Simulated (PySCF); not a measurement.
Gas-phase reaction: CO + 3 C₃H₈ = CH₃CHO (ethanal) + 2 C₄H₁₀ (isobutane)

Computed with PySCF and rigid-rotor harmonic-oscillator thermochemistry at 1 bar. The comparison is the NASA 1993 polynomial table, which mixes measured and estimated data. † marks an energy on the PBE0/def2-TZVP geometry and frequencies. CCSD(T) freezes the core. All species are closed-shell singlets. CCSD(T) isn't extrapolated to the basis-set limit. The harmonic model lacks anharmonicity and excited electronic states, which grow with temperature; levels with a mode under 35 cm⁻¹ are left out. Internal rotation in C₃H₈, CH₃CHO (ethanal), C₄H₁₀ (isobutane) is treated as a harmonic vibration of one conformer, which makes the entropy rough.

log10 K (1 bar standard state):

```csv
T (K),table,CCSD(T)/def2-SVP†,HF/def2-TZVP†,M06-2X/def2-TZVP†
500,-6.8,-8.7,-13.1,-7.1
600,-7.0,-8.5,-12.3,-7.3
800,-7.2,-8.3,-11.1,-7.4
1200,-7.3,-8.1,-10.0,-7.4
1400,-7.3,-8.0,-9.6,-7.4
```
Ten kJ in ΔG° is worth 1.04 decades in K at 500 K and 0.37 at 1400 K.
